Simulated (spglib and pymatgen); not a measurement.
Given:

```yaml
crystal:
  lattice:
    - [7.36068, 0.00000, 0.00000]
    - [0.00000, 9.16704, 0.00000]
    - [-6.98927, 0.00000, 8.36542]
  atoms:
    - { symbol: Tl, position: [0.19960, 0.48137, 0.76277] }
    - { symbol: Tl, position: [0.80040, 0.51863, 0.23723] }
    - { symbol: Tl, position: [0.80040, 0.98137, 0.73723] }
    - { symbol: Tl, position: [0.19960, 0.01863, 0.26277] }
    - { symbol: Cu, position: [0.41463, 0.16672, 0.73749] }
    - { symbol: Cu, position: [0.58537, 0.83328, 0.26251] }
    - { symbol: Cu, position: [0.58537, 0.66672, 0.76251] }
    - { symbol: Cu, position: [0.41463, 0.33328, 0.23749] }
    - { symbol: P, position: [0.57124, 0.39838, 0.57483] }
    - { symbol: P, position: [0.42876, 0.60162, 0.42517] }
    - { symbol: P, position: [0.42876, 0.89838, 0.92517] }
    - { symbol: P, position: [0.57124, 0.10162, 0.07483] }
    - { symbol: S, position: [0.72113, 0.28284, 0.49853] }
    - { symbol: S, position: [0.27887, 0.71716, 0.50147] }
    - { symbol: S, position: [0.27887, 0.78284, 0.00147] }
    - { symbol: S, position: [0.72113, 0.21716, 0.99853] }
    - { symbol: S, position: [0.19449, 0.97109, 0.69654] }
    - { symbol: S, position: [0.80551, 0.02891, 0.30346] }
    - { symbol: S, position: [0.80551, 0.47109, 0.80346] }
    - { symbol: S, position: [0.19449, 0.52891, 0.19654] }
    - { symbol: S, position: [0.28137, 0.28716, 0.51759] }
    - { symbol: S, position: [0.71863, 0.71284, 0.48241] }
    - { symbol: S, position: [0.71863, 0.78716, 0.98241] }
    - { symbol: S, position: [0.28137, 0.21284, 0.01759] }
```

Question: What is the symmetry of this crystal? Give space group, standard cell and sites.

Answer: Monoclinic, point group 2/m, Pearson symbol mP24; the primitive cell holds 24 atoms. Sites, in one of the equivalent choices of origin:

Space group P2₁/c (No. 14); a = 7.3607 Å, b = 9.1670 Å, c = 10.9009 Å, α = γ = 90.00°, β = 129.88°

```
atom  site  symmetry       x       y       z
----  ----  --------  ------  ------  ------
Tl      4e         1  0.1996  0.0186  0.2628
Cu      4e         1  0.4146  0.3333  0.2375
P       4e         1  0.5712  0.1016  0.0748
S       4e         1  0.2789  0.7828  0.0015
S       4e         1  0.1945  0.5289  0.1965
S       4e         1  0.2814  0.2128  0.0176
```

Coordinates from mp-1190539 of the Materials Project (computed, not measured). (spglib and pymatgen; tolerance 0.01 Å.)
